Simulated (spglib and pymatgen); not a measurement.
Simulated powder pattern, Fe Kα, λ = 1.93735 Å (kinematic, ideal powder, no thermal factors, no anomalous dispersion; the 14 strongest lines at most, above 1 %, up to 2θ = 90°):

| 2θ (°) | I/Imax (%) |
|---|---|
| 24.32 | 37 |
| 24.64 | 40 |
| 37.64 | 100 |
| 38.09 | 97 |
| 41.09 | 30 |
| 45.04 | 21 |
| 45.78 | 19 |
| 52.36 | 13 |
| 62.59 | 29 |
| 63.19 | 28 |
| 72.58 | 17 |
| 72.88 | 16 |
| 77.87 | 16 |
| 79.81 | 15 |

### Question
Which structure gives this pattern?
A. VClO, Pmmn, origin choice 1 (No. 59), a = 3.3301 Å, b = 3.7627 Å, c = 8.1266 Å, α = β = γ = 90.00°
B. VBiO4, I4₁/a, origin choice 1 (No. 88), a = b = 5.1221 Å, c = 11.5921 Å, α = β = γ = 90.00°
C. LuVO4, I4₁/amd, origin choice 1 (No. 141), a = b = 6.9744 Å, c = 6.2086 Å, α = β = γ = 90.00°
D. LuVO4, C2/c (No. 15), a = 7.0416 Å, b = 11.0419 Å, c = 4.9811 Å, α = γ = 90.00°, β = 134.08°

### Answer
D, LuVO4, C2/c (No. 15), a = 7.0416 Å, b = 11.0419 Å, c = 4.9811 Å, α = γ = 90.00°, β = 134.08°

Other candidates: VClO, DFT-relaxed, Materials Project mp-23061; VBiO4, DFT-relaxed, Materials Project mp-23044; LuVO4, DFT-relaxed, Materials Project mp-18993.

The structure is the DFT-relaxed one (GGA, GGA+U or r2SCAN) of Materials Project entry mp-1180452. Analysis: spglib and pymatgen, 0.01 Å.
